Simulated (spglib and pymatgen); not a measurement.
Given:

```
HoVO3
1.0
    5.65391     0.00000     0.00000
    0.00000     7.52519     0.00000
    0.00000     0.00000     5.23261
Ho V O
4 4 12
Direct
  0.42844   0.75000   0.97968
  0.57156   0.25000   0.02032
  0.07156   0.25000   0.47968
  0.92844   0.75000   0.52032
  0.00000   0.50000   0.00000
  0.50000   0.50000   0.50000
  0.50000   0.00000   0.50000
  0.00000   0.00000   0.00000
  0.31066   0.44164   0.19320
  0.68934   0.55836   0.80680
  0.18934   0.55836   0.69320
  0.81066   0.44164   0.30680
  0.81066   0.05836   0.30680
  0.18934   0.94164   0.69320
  0.68934   0.94164   0.80680
  0.31066   0.05836   0.19320
  0.95404   0.25000   0.88201
  0.04596   0.75000   0.11799
  0.54596   0.75000   0.38201
  0.45404   0.25000   0.61799
```

Question: Reduce this cell to its standard setting and name the space group.

Answer: Orthorhombic, point group mmm, Pearson symbol oP20; the primitive cell holds 20 atoms. Sites, in one of the equivalent choices of origin:

Space group Pnma (No. 62); a = 5.6539 Å, b = 7.5252 Å, c = 5.2326 Å, α = β = γ = 90.00°

```csv
atom,site,symmetry,x,y,z
Ho,4c,.m.,0.0716,0.2500,0.4797
V,4a,-1,0.0000,0.0000,0.0000
O,8d,1,0.3107,0.0584,0.1932
O,4c,.m.,0.0460,0.7500,0.1180
```

Structure: Materials Project mp-19024, relaxed with DFT. (spglib and pymatgen; tolerance 0.01 Å.)
